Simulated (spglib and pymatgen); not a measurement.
```yaml
crystal:
  lattice:
    - [2.06621, -5.58470, 0.00000]
    - [2.06621, 5.58470, 0.00000]
    - [0.00000, 0.00000, 13.88789]
  atoms:
    - { symbol: Li, position: [0.72180, 0.27820, 0.42147] }
    - { symbol: Li, position: [0.27820, 0.72180, 0.57853] }
    - { symbol: Li, position: [0.27820, 0.72180, 0.92147] }
    - { symbol: Li, position: [0.72180, 0.27820, 0.07853] }
    - { symbol: Lu, position: [0.86120, 0.13880, 0.75000] }
    - { symbol: Lu, position: [0.13880, 0.86120, 0.25000] }
    - { symbol: Lu, position: [0.56958, 0.43042, 0.88123] }
    - { symbol: Lu, position: [0.43042, 0.56958, 0.11877] }
    - { symbol: Lu, position: [0.43042, 0.56958, 0.38123] }
    - { symbol: Lu, position: [0.56958, 0.43042, 0.61877] }
    - { symbol: Ge, position: [0.16782, 0.83218, 0.75000] }
    - { symbol: Ge, position: [0.83218, 0.16782, 0.25000] }
    - { symbol: Ge, position: [0.90051, 0.09949, 0.54519] }
    - { symbol: Ge, position: [0.09949, 0.90051, 0.45481] }
    - { symbol: Ge, position: [0.09949, 0.90051, 0.04519] }
    - { symbol: Ge, position: [0.90051, 0.09949, 0.95481] }
```

Problem. Convert this structure to an XYZ file.

Solution. 
```xyz
16
Lattice="2.0662 -5.5847 0.0000 2.0662 5.5847 0.0000 0.0000 0.0000 13.8879" Properties=species:S:1:pos:R:3 pbc="T T T"
Li     2.0662    -2.4774     5.8533
Li     2.0662     2.4774     8.0346
Li     2.0662     2.4774    12.7973
Li     2.0662    -2.4774     1.0906
Lu     2.0662    -4.0344    10.4159
Lu     2.0662     4.0344     3.4720
Lu     2.0662    -0.7772    12.2384
Lu     2.0662     0.7772     1.6495
Lu     2.0662     0.7772     5.2945
Lu     2.0662    -0.7772     8.5934
Ge     2.0662     3.7103    10.4159
Ge     2.0662    -3.7103     3.4720
Ge     2.0662    -4.4735     7.5715
Ge     2.0662     4.4735     6.3164
Ge     2.0662     4.4735     0.6276
Ge     2.0662    -4.4735    13.2603
```

Coordinates from mp-3440 of the Materials Project (computed, not measured). (spglib and pymatgen; tolerance 0.01 Å.)
